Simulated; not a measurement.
# The potential step between two gates: puckered GeS bilayer, AB

Two oppositely charged gates put a neutral stack in a displacement field D. The voltage between them is D/ε₀ times an electrical distance, shorter than the real one because the stack screens.

**Method.** Plane waves with PAW datasets (the program's set soft_2), PBE-D3(BJ); isolated slab, charged sheets 5 Å from the outer atoms behind model barriers, atoms held. Voltages count from the uncharged case.

```tsv
run	D/ε₀ (V/nm)	step in an electron's potential, upper less lower gate (eV)
run 1	−1.810	−1.496
run 2	0.000	0.000
run 3	0.905	0.748
run 4	1.810	1.496
run 5	2.714	2.244
run 6	3.619	?
```

**Question.** What value belongs in the row marked “?”, and how far can the other rows tell?

A least-squares line through the 5 rows shown has slope 0.8267 and intercept 0.0000; no row lies more than 0.001 eV off it. The size of the slope, 0.827 nm, is the electrical distance; the sheets are 1.797 nm apart, and screening reaches beyond the outer atoms. At 3.619 it gives 0.8267 × 3.619 + 0.0000 = 2.992 eV, beyond the rows fitted. Rounding and scatter of the rows alone allow about ±0.001 eV there.

The run itself gives 2.992 eV: a miss of 0.000 eV, or 0.0 % of the value. Screening stays linear to within 1 % over this range.

**Limits.** The gates are model sheets, not atoms.

Measured cost of this study's runs, whether or not they are used above (PBE-D3(BJ), GeS, 8 atoms, cutoff 420 eV), all on 4 threads of AMD EPYC 9R45 (Zen 5), shared host:

| run | k-mesh | runs | wall time |
| --- | --- | --- | --- |
| cell relaxation | 8×8×1 | 1 | 58 s |
| SCF, bands and DOS | 16×20×1 | 3 | 49 to 56 s each |
| SCF and bands | 16×20×1 | 3 | 52 to 54 s each |

[Logs are printed without paths, hosts, clocks, repeated set-up lines and the standing remarks that a program may print on its own settings, such as how far it seeks lower states.]
